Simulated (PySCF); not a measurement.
Gas-phase reaction: 2 SnH2 + SnHF3 + 2 H2 → 3 SnH3F

Energies from PySCF (xtb for GFN2), thermal terms from the rigid-rotor harmonic-oscillator model, ideal gas at 1 bar. † marks an energy on the PBE0/def2-TZVP geometry and frequencies; other levels use their own. CCSD(T) freezes the core. All species are closed-shell singlets. Sn: scalar-relativistic def2 core potential, no spin-orbit coupling. SnH2, SnHF3, SnH3F: computed as isolated molecules; such fragments, hydroxides, amides, oligomers or adducts are transient or little studied in the gas. CCSD(T) isn't extrapolated to the basis-set limit.

GFN2-xTB gives ΔH°(298 K) = -13 kJ.

Task: What do CCSD(T)/def2-SVP†, CCSD(T)/def2-TZVPP†, PBE0/def2-QZVP† give?

Result: CCSD(T)/def2-SVP†: -170 kJ; CCSD(T)/def2-TZVPP†: -176 kJ; PBE0/def2-QZVP†: -182 kJ. For scale, ΔH°(298 K) is -13 kJ at this level, -176 kJ at ωB97M-V/def2-TZVP†, and runs from -230 to -13 kJ over the 18 levels computed († marks an energy on the PBE0/def2-TZVP geometry).
